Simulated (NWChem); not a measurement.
A series in which one site is exchanged, each optimised at PBE0/def2-SVP with NWChem, gas phase unless a solvent is named. All stand in one matching conformer (torsions within 35°), which need not be the lowest. Some are not confirmed as minima by frequencies. def2 effective core potentials on In; no spin-orbit coupling.

A: C=[CH][GaH][Cl] (C2H4ClGa; site = Ga)
B: C=[CH][InH][Cl] (C$_{2}$H$_{4}$ClIn; site = In)
C: [CH](=C)[AlH][Cl] (C$_{2}$H$_{4}$AlCl; site = Al)

Values for A:

dipole (D), PBE0/def2-SVP: 2.34
orbital gap (eV), PBE0/def2-SVP: 6.40
static polarisability, PBE/def2-SVPD (bohr³): 69.5
lowest singlet excitation, PBE/def2-SVPD, TDA (eV): 4.34

**Question.** How do these values change for the other members?

**Answer.** 
| change from A | B | C |
|---|---|---|
| dipole (D), PBE0/def2-SVP | +0.78 | -0.52 |
| orbital gap (eV), PBE0/def2-SVP | -0.33 | +0.20 |
| static polarisability, PBE/def2-SVPD (bohr³) | +9.2 | -2.2 |
| lowest singlet excitation, PBE/def2-SVPD, TDA (eV) | -0.20 | +0.22 |
